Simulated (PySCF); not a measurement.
Gas-phase reaction: 4 CH₃CCl₃ ⇌ 5 CHCl₂ + 2 Cl + C₃H₇ (n-propyl)

Computed with PySCF and rigid-rotor harmonic-oscillator thermochemistry at 1 bar. † marks an energy on the PBE0/def2-TZVP geometry and frequencies. MP2 freezes the core. Open shells (unrestricted): CHCl₂ (multiplicity 2), Cl (multiplicity 2), C₃H₇ (n-propyl) (multiplicity 2); the rest are closed-shell singlets. Spin-orbit splitting is ignored; it lowers the true energy and changes the entropy of Cl. B3LYP is the form with VWN-RPA correlation. CHCl₂: computed as isolated molecules; such fragments, hydroxides, amides, oligomers or adducts are transient or little studied in the gas. MP2 isn't extrapolated to the basis-set limit.

```json
[
 {"level": "B3LYP/def2-TZVP†", "ΔH°(298 K), kJ": "1176"},
 {"level": "MP2/def2-SVP†", "ΔH°(298 K), kJ": "(withheld)"},
 {"level": "PBE/def2-TZVP†", "ΔH°(298 K), kJ": "(withheld)"},
 {"level": "PBE0/def2-QZVP†", "ΔH°(298 K), kJ": "1250"},
 {"level": "LDA/def2-TZVP†", "ΔH°(298 K), kJ": "1576"}
]
```

### Question
Some entries are withheld; supply them.

### Answer

- MP2/def2-SVP†, ΔH°(298 K), kJ: 1425
- PBE/def2-TZVP†, ΔH°(298 K), kJ: 1274
